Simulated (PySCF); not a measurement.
PySCF input file for disilene (H4Si2), SMILES [SiH2]=[SiH2], B3LYP/pcSseg-2. Geometry optimised at B3LYP-D3(BJ)/def2-TZVP.

```python
import numpy as np
from pyscf import gto, scf, dft
from pyscf.prop.nmr import rks as nmr

mol = gto.M(
    atom='''
    Si   -1.07737477   -0.06701503    0.00000000
    Si    1.07737477    0.06701503   -0.00000000
    H    -1.82190852    0.27740256    1.22985107
    H    -1.82190853    0.27740256   -1.22985106
    H     1.82190852   -0.27740256   -1.22985107
    H     1.82190853   -0.27740256    1.22985106
    ''',
    basis='pcSseg-2',
    charge=0,
    spin=0,
    max_memory=1600,
    verbose=3,
)
mf = dft.RKS(mol, xc='b3lyp')
mf.grids.level = 3
mf.conv_tol = 1e-10
mf.max_cycle = 100
mf.kernel()
n = nmr.NMR(mf)
n.verbose = 2
n.max_cycle_cphf = 60
sigma = n.kernel()
print('atom   isotropic/ppm   span/ppm')
for i, s in enumerate(sigma):
    w = np.linalg.eigvalsh((s + s.T) / 2)
    print(f'{mol.atom_symbol(i):2s}{i + 1:3d} {w.mean():14.3f} {w[2] - w[0]:11.3f}')
```

Output:

```
converged SCF energy = -581.395667926154
atom   isotropic/ppm   span/ppm
Si  1        235.303     456.921
Si  2        235.303     456.921
H   3         26.188       6.694
H   4         26.188       6.694
H   5         26.188       6.694
H   6         26.188       6.694
```

The calculation finished and met its thresholds.
